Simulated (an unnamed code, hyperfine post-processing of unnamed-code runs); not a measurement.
# 7Li NMR of paramagnetic Li2MnPHO5, part 2 of 2

How far does Mn shift the 7Li, 31P and 1H resonances of Li2MnPHO5 at 320 K?

DFT, PBEsol+U, plane-wave PAW, default files, collinear spin, scalar-relativistic.

So far. Step 2 (Saturated spin state): Spin density in the ac plane at fractional y = 0.355, with atoms of P and O and Li within 0.2 Å of it.

## Step 3: Spin flips

Above the ordering point the moments are not free: their couplings set the Weiss constant, which scales every shift. Reversing one ion measures these couplings, and shows at once how much of each shift that ion sends.

input.yaml reads:

```yaml
crystal:
  lattice:
    - [5.4521525332, 0.0, 0.0]
    - [-0.3814604019, 5.5823412562, 0.0]
    - [-2.4867371227, -2.6555056411, 6.8219591921]
  atoms:
    - { symbol: Mn, position: [2.18618e-05, 7.77191e-05, 0.9999827963], spin: -4.3 }
    - { symbol: Mn, position: [1.0000456457, 1.0001046813, 0.4999606083], spin: 4.3 }
    - { symbol: P, position: [0.3278767363, 0.6301108999, 0.7574654415] }
    - { symbol: P, position: [0.6720960892, 0.3698991055, 0.2425526021] }
    - { symbol: O, position: [0.1809794657, 0.9287691708, 0.2724478615] }
    - { symbol: O, position: [0.8190333895, 0.0712671944, 0.7275769133] }
    - { symbol: O, position: [0.3471480669, 0.3435157396, 0.6619919783] }
    - { symbol: O, position: [0.6527669898, 0.6564779708, 0.3380069999] }
    - { symbol: O, position: [0.7128738888, 0.2309660457, 0.393637905] }
    - { symbol: O, position: [0.2869567458, 0.7690395332, 0.6063819358] }
    - { symbol: O, position: [0.5947957584, 0.7682403648, 0.9284592585] }
    - { symbol: O, position: [0.405268661, 0.2317262886, 0.0714741724] }
    - { symbol: O, position: [0.0994610616, 0.6453907962, 0.8357693651] }
    - { symbol: O, position: [0.9006754254, 0.354645978, 0.1644225886] }
    - { symbol: Li, position: [0.4951447045, 0.8475266036, 0.1624497023] }
    - { symbol: Li, position: [0.504667087, 0.1522068725, 0.837394399] }
    - { symbol: Li, position: [0.7607458385, 0.391525094, 0.6829708183] }
    - { symbol: Li, position: [0.2392605698, 0.6085634307, 0.3171537692] }
    - { symbol: H, position: [0.3224267909, 0.0796843595, 0.3571286678] }
    - { symbol: H, position: [0.6777602232, 0.9202591518, 0.6427672167] }
magnetization:
  spin_polarized: true
kpoints:
  mp_grid: { grid: [4, 4, 3] }
scf:
  lower_state_search: "off"
  occupations: { method: fermi_dirac, width: 0.02 }
hamiltonian:
  xc: pbesol
  hubbard: [{ species: Mn, l: d, u_eff: 3.9 }]
output:
  efg:
    contact_densities: true
    quadrupole_moments_barn: { Mn: 0.33, O: -0.02558, Li: -0.0401, H: 0.00285783 }
  forces: false
```

Started as:

```
$ dft run input.yaml --threads 4 --pin off --max-ram 16384MiB --backend cpu --events-out ev --progress --plain --runs-dir out
```

The log of the run:

```text
[a pick of lines, long numbers rounded; other set-up, energy and force rows are left out]
[...]
atom   1  Mn V_zz =    +4.117548   η = 0.5324   by run symmetry: allowed   C_q = +32.8554 MHz
[...]
atom   2  Mn V_zz =    -2.888710   η = 0.9461   by run symmetry: allowed   C_q = -23.0501 MHz
[...]
atom   3  P  V_zz =    -0.740682   η = 0.7427   by run symmetry: allowed
[...]
atom   4  P  V_zz =    -0.741246   η = 0.7455   by run symmetry: allowed
[...]
atom   5  O  V_zz =   +10.171822   η = 0.3902   by run symmetry: allowed   C_q = -6.2915 MHz
[...]
atom   6  O  V_zz =   +10.175878   η = 0.3897   by run symmetry: allowed   C_q = -6.2940 MHz
[...]
atom   7  O  V_zz =    +8.359064   η = 0.2921   by run symmetry: allowed   C_q = -5.1703 MHz
[...]
atom   8  O  V_zz =    +8.357727   η = 0.2916   by run symmetry: allowed   C_q = -5.1694 MHz
[...]
atom  10  O  V_zz =    +8.568526   η = 0.1471   by run symmetry: allowed   C_q = -5.2998 MHz
[...]
atom  11  O  V_zz =    +8.795030   η = 0.2179   by run symmetry: allowed   C_q = -5.4399 MHz
[...]
atom  12  O  V_zz =    +8.796165   η = 0.2183   by run symmetry: allowed   C_q = -5.4406 MHz
[...]
atom  13  O  V_zz =    +8.389582   η = 0.3556   by run symmetry: allowed   C_q = -5.1891 MHz
[...]
atom  14  O  V_zz =    +8.393348   η = 0.3560   by run symmetry: allowed   C_q = -5.1915 MHz
[...]
atom  15  Li V_zz =    +0.176428   η = 0.9523   by run symmetry: allowed   C_q = -0.1711 MHz
[...]
atom  16  Li V_zz =    +0.176400   η = 0.9530   by run symmetry: allowed   C_q = -0.1710 MHz
[...]
atom  17  Li V_zz =    -0.138308   η = 0.9018   by run symmetry: allowed   C_q = +0.1341 MHz
[...]
atom  18  Li V_zz =    -0.138339   η = 0.9032   by run symmetry: allowed   C_q = +0.1341 MHz
[...]
atom  19  H  V_zz =    +3.778381   η = 0.0291   by run symmetry: allowed   C_q = +0.2611 MHz
[...]
atom  20  H  V_zz =    +3.780306   η = 0.0291   by run symmetry: allowed   C_q = +0.2612 MHz
[...]
Occupation matrices written to <dir>
```

Wall time 37 s (4 threads of Arm Neoverse V1, shared host); peak memory 1.2 GiB; 2.4 min of CPU time.

The parallel state has -15681.6890 eV at zero smearing. Each flip reverses one ion with all its periodic images. It gives an energy and, by half the change of the contact field, the share of that set of ions in each shift at 320 K (ppm; atoms of one site can get unlike shares):

| atom reversed | energy (eV) | change (meV) | Li(1) | Li(2) | P | H | O(1) | O(2) | O(3) |
| --- | --- | --- | --- | --- | --- | --- | --- | --- | --- |
| Mn1 | -15681.7024 | -13.4 | -2.7 / -2.6 | 130 | 7070 | 226 / 227 | 11000 | 1370 | 848 / 849 |
| Mn2 | -15681.7024 | -13.4 | 161 | 42 | 5290 / 5310 | 179 / 181 | 9460 | 13600 | 15000 |

In mean-field theory Θ = ΔE (S + 1) / (6 S k_B), as a plain mean over the flips, not weighted by how often each ion occurs: Θ = -36 K. Couplings between an ion and its own images are missing, but in this cell they lie beyond the nearest magnetic neighbours. Θ = 0 is used for the shifts.

## Step 4: The ladder of functionals

Spin transfer to the ligands hangs on how far the functional delocalises the open shell, so other levels show how much the fields depend on it.

Contact fields (T) with all moments parallel; times on 4 threads of Arm Neoverse V1, shared host.

| level | moment (μB) | time | Li(1) | Li(2) | P | H | O(1) | O(2) |
| --- | --- | --- | --- | --- | --- | --- | --- | --- |
| PBEsol +U Mn 3.9 eV | 10.00 | 48 s | 0.0323 | 0.0351 | 2.53 | 0.0830 | 4.18 | 3.07 |
| PBEsol +U Mn 5 eV | 10.00 | 42 s | 0.0300 | 0.0321 | 2.37 | 0.0802 | 3.89 | 2.85 |
| LDA +U Mn 5 eV | 10.00 | 49 s | 0.0216 | 0.0273 | 2.25 | 0.0747 | 3.64 | 2.72 |

## Step 5: From fields to shifts

The shift is δ = B · g μB (S + 1) / (3 k_B (T − Θ)) with g = 2; at 320 K and Θ = 0 K one tesla gives 4898 ppm. The anisotropy is a sum over point dipoles on the Mn ions, scaled alike; on atoms bound to Mn, spin in their own p shell adds an anisotropy that this leaves out.

| site | nucleus | δ_iso (ppm) | with the calculated Θ | reduced anisotropy (ppm) | asymmetry |
| --- | --- | --- | --- | --- | --- |
| Li(1) | 7Li | 158 | 142 | 2520 | 0.32 |
| Li(2) | 7Li | 172 | 154 | 1740 | 0.17 |
| P | 31P | 12400 | 11100 | -774 | 0.71 |
| H | 1H | 406 | 365 | -2940 | 0.35 |
| O(1) | 17O | 20500 | 18400 | 5090 | 0.62 |
| O(2) | 17O | 15000 | 13500 | 3520 | 0.07 |
| O(3) | 17O | 15800 | 14200 | 3650 | 0.04 |
| O(4) | 17O | 17300 | 15500 | 3580 | 0.03 |
| O(5) | 17O | 14600 | 13100 | 4380 | 0.23 |

The reduced anisotropy is δ_zz − δ_iso, with zz the principal value farthest from δ_iso. The Weiss constant adds its own doubt: exchange couplings from semilocal functionals with a U can miss even their sign, and a Θ lower by 100 K would lower every shift by 24 %.

7Li MAS at 2.35 T (38.9 MHz), 40 kHz, 320 K; contact and dipolar shift alone, no orbital or quadrupolar part; lines under 1.5 % of the strongest are left out. Lines of the NMR spectrum (strongest = 100):

| position (ppm) | label | intensity |
| --- | --- | --- |
| -1898.8 | Li(1) -2 | 6.1 |
| -1885.3 | Li(2) -2 | 2.0 |
| -870.2 | Li(1) -1 | 45 |
| -856.7 | Li(2) -1 | 27 |
| 158.4 | Li(1) centre | 62 |
| 171.9 | Li(2) centre | 100 |
| 1187.0 | Li(1) +1 | 23 |
| 1200.4 | Li(2) +1 | 17 |
| 2215.6 | Li(1) +2 | 14 |
| 2229.0 | Li(2) +2 | 6.7 |
| 3244.1 | Li(1) +3 | 2.5 |

1H MAS at 2.35 T (100.1 MHz), 40 kHz, 320 K; contact and dipolar shift alone, no orbital or quadrupolar part; lines under 1.5 % of the strongest are left out. NMR lines, with heights relative to the strongest:

| position (ppm) | label | intensity |
| --- | --- | --- |
| -3191.5 | H -9 | 1.6 |
| -2791.7 | H -8 | 5.0 |
| -2392.0 | H -7 | 13 |
| -1992.2 | H -6 | 27 |
| -1592.4 | H -5 | 41 |
| -1192.7 | H -4 | 42 |
| -792.9 | H -3 | 32 |
| -393.1 | H -2 | 39 |
| 6.7 | H -1 | 50 |
| 406.4 | H centre | 41 |
| 806.2 | H +1 | 74 |
| 1206.0 | H +2 | 99 |
| 1605.7 | H +3 | 100 |
| 2005.5 | H +4 | 50 |
| 2405.3 | H +5 | 19 |
| 2805.1 | H +6 | 5.3 |

## Step 6: Outcome

```json
{
 "spin of Mn": "2.50",
 "Weiss constant, mean field (rough, not used)": "-36 K",
 "7Li contact shift at 320 K, Θ = 0 K": "158, 172 ppm",
 "31P contact shift at 320 K, Θ = 0 K": "12400 ppm",
 "1H contact shift at 320 K, Θ = 0 K": "406 ppm",
 "17O contact shift at 320 K, Θ = 0 K": "20500, 15000, 15800, 17300, 14600 ppm"
}
```

At 320 K the Mn moments shift 7Li on Li(1) by 158 ppm, 7Li on Li(2) by 172 ppm, 31P on P by 12400 ppm, 1H on H by 406 ppm, 17O on O(1) by 20500 ppm and 17O on O(2) by 15000 ppm, scaled with a pure Curie law. No measured Weiss constant is at hand, and the one from single flips is too rough to scale with, so the shifts are given for a pure Curie law; each 30 K of Θ would move them by about 9 %. The calculated Θ of -36 K would multiply them by 0.90. Over the levels shown that keep the moment, the field at Li(1) runs from 0.0216 T (LDA +U Mn 5 eV) to 0.0323 T (PBEsol +U Mn 3.9 eV). 1 further run of this session (trial settings, or flips that did not finish) is not shown. All this holds only well above the ordering temperature and the strongest exchange, neither of which is computed. The orbital (chemical) shift and the pseudocontact shift from g anisotropy are not included. For anions bound to the magnetic ion the point-dipole anisotropy lacks the spin in their own p orbitals, and their lines are broad and relax fast. The dipole sum is for a spherical crystallite; bulk susceptibility, which broadens real lines, and quadrupolar couplings are left out.

[Logs are printed without paths, hosts, clocks, repeated set-up lines and the standing remarks that a program may print on its own settings, such as how far it seeks lower states.]

[Hosts, paths, dates, database ids (printed as entryN), source tags and the programs' standing remarks are cut or masked in the printed files.]
